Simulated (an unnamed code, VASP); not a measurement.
# CuCS3 in two plane-wave programs, part 2 of 2

Aim: how closely do two programs agree when they are given the same cell, functional and k mesh? Of the first pair: The structure shown is the start of the unnamed-code relaxation below; VASP solves that cell, so the two are compared at the walk's first step.

VASP 6.6.1 and the unnamed code.

So far: The starting structure; the unnamed code: relaxation, PBE; VASP: single point, PBE, start cell, pair 1.

### Step 3. VASP: single point, PBE, start cell, pair 1 (continued)

Level of this step: PBE, no spin polarisation; plane waves and PAW (Cu, S, C) (VASP).

Numbers of over 12 decimals in the logs are rounded to 6 here.

From OUTCAR (step 3):

```text
ion  position               nearest neighbor table
   1  0.000  0.000  0.331-   2 2.36   3 2.39   4 2.53
   2  0.407  0.854  0.313-   5 1.60   1 2.36
   3  0.611  0.319  0.343-   5 1.63   1 2.39   4 2.78
   4  0.903  0.593  0.324-   5 1.64   1 2.53   3 2.78
   5  0.633  0.597  0.327-   2 1.60   3 1.63   4 1.64

  LATTYP: Found a simple monoclinic cell.
 ALAT       =     5.4882874123
 B/A-ratio  =     4.6106588630
 C/A-ratio  =     1.1182810846
 COS(beta)  =    -0.3755439257

 Subroutine GETGRP returns: Found  1 space group operations
 (whereof  1 operations were pure point group operations)

The static configuration has the point symmetry C_1 .

 Found     13 irreducible k-points:

   k-points           NKPTS =     13   k-points in BZ     NKDIM =     13   number of bands    NBANDS=     22

   dimension x,y,z NGX =    48 NGY =   42 NGZ =  192
   dimension x,y,z NGXF=    96 NGYF=   84 NGZF=  384

   ENCUT  =  520.0 eV  38.22 Ry    6.18 a.u.  11.41 10.20 47.05*2*pi/ulx,y,z

   NELECT =      33.0000    total number of electrons

 k-points in reciprocal lattice and weights: Automatic mesh
   0.00000000  0.00000000  0.00000000       0.040
   0.20000000  0.00000000  0.00000000       0.080
   0.40000000  0.00000000  0.00000000       0.080
   0.00000000  0.20000000  0.00000000       0.080
   0.20000000  0.20000000  0.00000000       0.080
   0.40000000  0.20000000  0.00000000       0.080
  -0.40000000  0.20000000  0.00000000       0.080
  -0.20000000  0.20000000  0.00000000       0.080
   0.00000000  0.40000000  0.00000000       0.080
   0.20000000  0.40000000  0.00000000       0.080
   0.40000000  0.40000000  0.00000000       0.080
  -0.40000000  0.40000000  0.00000000       0.080
  -0.20000000  0.40000000  0.00000000       0.080

 dipolmoment           0.000000      0.000000     -0.022790 electrons x Angstroem

 average (electrostatic) potential at core
       1 -75.0264       2 -95.8452       3 -95.9526       4 -95.9988       5 -60.6197

 E-fermi :  -4.5920

 k-point     1 :       0.0000    0.0000    0.0000
  band No.  band energies     occupation
    ...
     13      -5.9403      2.00000
     14      -5.8444      2.00000
     15      -5.3534      2.00000
     16      -5.2734      2.00000
     17      -4.9761      1.99908
     18      -2.5370      0.00000
     19      -1.2550      0.00000
     20       0.3471      0.00000
     21       0.8560      0.00000
     22       0.9859      0.00000

 k-point     2 :       0.2000    0.0000    0.0000
  band No.  band energies     occupation
    ...
     13      -6.0739      2.00000
     14      -5.9547      2.00000
     15      -5.4405      2.00000
     16      -5.2799      2.00000
     17      -5.0485      1.99978
     18      -2.3877      0.00000
     19      -1.0084      0.00000
     20       0.3262      0.00000
     21       0.8080      0.00000
     22       0.9193      0.00000

 k-point     3 :       0.4000    0.0000    0.0000
  band No.  band energies     occupation
    ...
     13      -6.1062      2.00000
     14      -5.9670      2.00000
     15      -5.6630      2.00000
     16      -5.3405      2.00000
     17      -5.1089      1.99994
     18      -2.1407      0.00000
     19      -1.0172      0.00000
     20       0.3069      0.00000
     21       0.9089      0.00000
     22       1.0140      0.00000

  Total        1.8253953      3.1060937      0.4279534      0.4952832     -2.3839271      0.2681742
  in kB        3.7021570      6.2995924      0.8679492      1.0045035     -4.8349375      0.5438947
  external PRESSURE =       3.6232329 kB  Pullay stress =       0.0000000 kB

  energy-cutoff  :      520.00
  volume of cell :      789.97
      direct lattice vectors                 reciprocal lattice vectors
     6.137448000  0.000000000  0.000000000     0.162934171 -0.066021401  0.000000000
     2.061093000  5.086570000  0.000000000     0.000000000  0.196596135  0.000000000
     0.000000000  0.000000000 25.304621000     0.000000000  0.000000000  0.039518474

 POSITION                                       TOTAL-FORCE (eV/Angst)
 -----------------------------------------------------------------------------------
      0.00000      0.00000      8.36373        -0.486698     -0.109107      0.062176
      4.25829      4.34157      7.92253        -2.002905      3.590273     -0.819103
      4.40488      1.62037      8.67484        -0.458929     -2.762897      0.350791
      6.76061      3.01448      8.20038         2.839036      0.055504     -0.121056
      5.11811      3.03595      8.27625         0.109496     -0.773773      0.527191
 -----------------------------------------------------------------------------------
    total drift:                               -0.000177     -0.000014      0.000608

  FREE ENERGIE OF THE ION-ELECTRON SYSTEM (eV)
  ---------------------------------------------------
  free  energy   TOTEN  =       -23.3639926985 eV

  energy  without entropy=      -23.3459461472  energy(sigma->0) =      -23.35496942

 vacuum level on the upper side and lower side of the slab         0.985         1.118

 total charge
# of ion       s       p       d       tot
------------------------------------------
    1        0.336   0.201   9.222   9.760
    2        1.337   2.445   0.000   3.781
    3        1.361   2.375   0.000   3.735
    4        1.356   2.365   0.000   3.721
    5        0.874   1.694   0.000   2.568
--------------------------------------------------
tot          5.264   9.080   9.222  23.565

[... 3 further parts left out ...]
```

This run has no spin polarisation, so a moment on Cu, if there is one, isn't seen. Its electron count is odd, so without a moment it is a metal by construction.

### Step 4. Side by side

Known differences besides the potentials themselves: the unnamed code cuts the interaction across the vacuum, VASP repeats the sheet with a dipole correction (LDIPOL); the data sets hold 41 valence electrons in the unnamed code (on its default PAW (the set named soft_2) files) and 33 in VASP; the cutoff is 420 eV in the unnamed code and 520 eV in VASP. Total energies have different zeros and are not compared.

Forces (eV/Å; atoms numbered as in POSCAR):

| atom | unnamed code x, y, z | VASP x, y, z |
| --- | --- | --- |
| Cu1 | -0.486, -0.113, 0.059 | -0.487, -0.109, 0.062 |
| S2 | -2.124, 3.757, -0.857 | -2.003, 3.590, -0.819 |
| S3 | -0.529, -2.922, 0.389 | -0.459, -2.763, 0.351 |
| S4 | 3.012, 0.064, -0.130 | 2.839, 0.056, -0.121 |
| C5 | 0.127, -0.787, 0.539 | 0.109, -0.774, 0.527 |

The forces differ by 84 meV/Å r.m.s., which is 5.5 % of the r.m.s. force of 1.522 eV/Å (both taken over all components). Where the cell holds vacuum, a pressure given here is an average over it and none of the material.

### Step 5. The unnamed code: relaxation, PBE

This run makes the geometry at which the two programs are then compared.

The structure compared here is the end of the unnamed-code relaxation.

This is the run of step 2 again, met here at its other cell.

### Step 6. VASP: single point, PBE, relaxed cell, pair 2

The same cell, functional, mesh and smearing now go to VASP, with its own data sets.

Contents of INCAR:

```
SYSTEM = CuCS3
PREC = Accurate
ENCUT = 520
EDIFF = 1E-06
NELM = 120
ISMEAR = -1
SIGMA = 0.05
LREAL = .FALSE.
ALGO = Normal
GGA = PE
NBANDS = 22
LASPH = .TRUE.
LORBIT = 11
LWAVE = .FALSE.
LCHARG = .FALSE.
ISIF = 2
LDIPOL = .TRUE.
IDIPOL = 3
DIPOL = 0.5 0.5 0.327
LVHAR = .TRUE.
GGA_COMPAT = .FALSE.
NELMDL = -8
KPAR = 2
```

Contents of POSCAR:

```
CuCS3
1.0
    5.6286274342      0.0231807747      0.0000000000
    1.9094314028      4.5135267620      0.0000000000
    0.0000000000      0.0000000000     25.3046211260
Cu S C
1 3 1
Direct
    0.9937225671      0.0060462619      0.3313023398
    0.3884840976      0.8933660945      0.2996652308
    0.5975464102      0.3062413772      0.3588425856
    0.9473071754      0.5575380571      0.3204434534
    0.6268419498      0.5983929493      0.3273022761
```

Contents of KPOINTS:

```
Automatic mesh
0
Gamma
5 5 1
0 0 0
```

The projector-augmented-wave data sets are Cu, S and C (PBE family, release 64).

Run with:

```sh
$ mpirun -np 2 vasp_std
```

Output:

```text
[... set-up lines as in an earlier step ...]
 entering main loop
       N       E                     dE             d eps       ncg     rms          rms(c)
DAV:   1     0.283156405159E+03    0.28316E+03   -0.94235E+03   572   0.101E+03
DAV:   2     0.329156946413E+02   -0.25024E+03   -0.23320E+03   836   0.240E+02
DAV:   3    -0.227144160432E+02   -0.55630E+02   -0.54143E+02   720   0.108E+02
DAV:   4    -0.270307093559E+02   -0.43163E+01   -0.42285E+01   870   0.472E+01
[...]
DAV:  34    -0.242114122674E+02   -0.46980E-05   -0.29925E-07   520   0.735E-03    0.146E-03
DAV:  35    -0.242114150777E+02   -0.28103E-05   -0.26561E-07   514   0.581E-03    0.983E-04
DAV:  36    -0.242114160138E+02   -0.93609E-06   -0.13483E-07   520   0.254E-03
   1 F= -.24211416E+02 E0= -.24204671E+02  d E =-.134893E-01
```

Hardware: 2 MPI ranks of Intel Xeon 6975P-C (Granite Rapids), shared host.

Parts of OUTCAR (step 6):

```text
  Total       -0.1667514     -0.1745607     -0.0809683      0.0322082      0.1573064      0.0041629
  in kB       -0.4163122     -0.4358089     -0.2021458      0.0804111      0.3927317      0.0103932
  external PRESSURE =      -0.3514223 kB  Pullay stress =       0.0000000 kB

 POSITION                                       TOTAL-FORCE (eV/Angst)
 -----------------------------------------------------------------------------------
      5.60484      0.05033      8.38348        -0.008387      0.003946      0.019046
      3.89245      4.04124      7.58292         0.080434     -0.102029      0.024266
      3.94811      1.39608      9.08038         0.053276      0.103920     -0.051848
      6.39662      2.53842      8.10870        -0.099361     -0.015207     -0.005812
      4.67085      2.71539      8.28226        -0.025962      0.009370      0.014348
 -----------------------------------------------------------------------------------
    total drift:                               -0.000636     -0.000211     -0.002886

  FREE ENERGIE OF THE ION-ELECTRON SYSTEM (eV)
  ---------------------------------------------------
  free  energy   TOTEN  =       -24.2114160138 eV

  energy  without entropy=      -24.1979267291  energy(sigma->0) =      -24.20467137

[... 1 part as in an earlier step ...]

[... 2 further parts left out ...]
[key lines of the parts left out:]
E-fermi :  -4.1132
```

### Step 7. Comparison

What differs besides the data sets and the points named for the pairs above, as far as they apply: the data sets hold 41 valence electrons in the unnamed code (on its default PAW (the set named soft_2) files) and 33 in VASP. Total energies have different zeros and are not compared.

Forces (eV/Å; atoms numbered as in POSCAR):

| atom | unnamed code x, y, z | VASP x, y, z |
| --- | --- | --- |
| Cu1 | -0.006, -0.004, 0.016 | -0.008, 0.004, 0.019 |
| S2 | 0.002, 0.004, -0.014 | 0.080, -0.102, 0.024 |
| S3 | 0.013, -0.004, -0.004 | 0.053, 0.104, -0.052 |
| S4 | 0.009, -0.012, -0.017 | -0.099, -0.015, -0.006 |
| C5 | -0.017, 0.017, 0.019 | -0.026, 0.009, 0.014 |

The forces differ by 56 meV/Å r.m.s., where the r.m.s. force is 0.012 eV/Å in the unnamed code and 0.055 eV/Å in VASP: the atoms lie near their places of rest in the unnamed code, so a percentage would say little (all taken over all components). Where the cell holds vacuum, a pressure given here is an average over it and none of the material.

### Step 8. What came out

```
r.m.s. force difference (single point, PBE, start cell, pair 1)   : 5.5 % of the r.m.s. force
r.m.s. force difference (single point, PBE, relaxed cell, pair 2) : 56 meV/Å
```

In words: The r.m.s. force difference is 56 meV/Å (single point, PBE, relaxed cell, pair 2), beyond the 12 meV/Å picked in this series as the mark of a large difference. The data sets hold unlike numbers of valence electrons (41 in the unnamed code and 33 in VASP), so part of the differences may come from the potentials. What causes the difference of the single point, PBE, start cell, pair 1 pair stays open here. What causes the difference of the single point, PBE, relaxed cell, pair 2 pair stays open here. How closely two codes agree says nothing of how well the functional describes the real material.

[Lines on the potential files, build, host, timing and source positions are cut from VASP's logs without a mark.]

[Logs are printed without paths, hosts, clocks, repeated set-up lines and the standing remarks that a program may print on its own settings, such as how far it seeks lower states.]

[Hosts, paths, dates, database ids (printed as entryN), source tags and the programs' standing remarks are cut or masked in the printed files.]

[VASP runs that did not converge can be left out without a line of their own.]
